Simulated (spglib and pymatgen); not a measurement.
The cell below is in an arbitrary setting: basis, origin, orientation and order of atoms are not standard.

```
CELL_PARAMETERS angstrom
      8.77842     5.54007     2.69104
     -0.63303     3.88501    -0.16531
     -5.59227     1.10232     0.37471
ATOMIC_POSITIONS crystal
  Fe 0.65171 0.21545 0.97875
  O  0.60046 0.76670 0.97875
  O  0.44329 0.42388 0.97875
  O  0.20296 0.16420 0.97875
  O  0.86014 0.00703 0.97875
  Sb 0.40171 0.96545 0.97875
```

Reduce this cell to its standard setting and name the space group.

Tetragonal, point group -42m, Pearson symbol tI12; the primitive cell holds 6 atoms. Sites, in one of the equivalent choices of origin:

Space group I-4m2 (No. 119); a = 3.940 Å, b = 3.940 Å, c = 9.974 Å, α = 90.00°, β = 90.00°, γ = 90.00°

```tsv
atom	site	symmetry	x	y	z
Fe	2a	-4m2	0.0000	0.0000	0.0000
Sb	2c	-4m2	0.0000	0.5000	0.2500
O	4f	2mm.	0.0000	0.5000	0.0513
O	4e	2mm.	0.0000	0.0000	0.2084
```

The structure is the DFT-relaxed one (GGA, GGA+U or r2SCAN) of Materials Project entry mp-1178209. (spglib and pymatgen; tolerance 0.01 Å.)
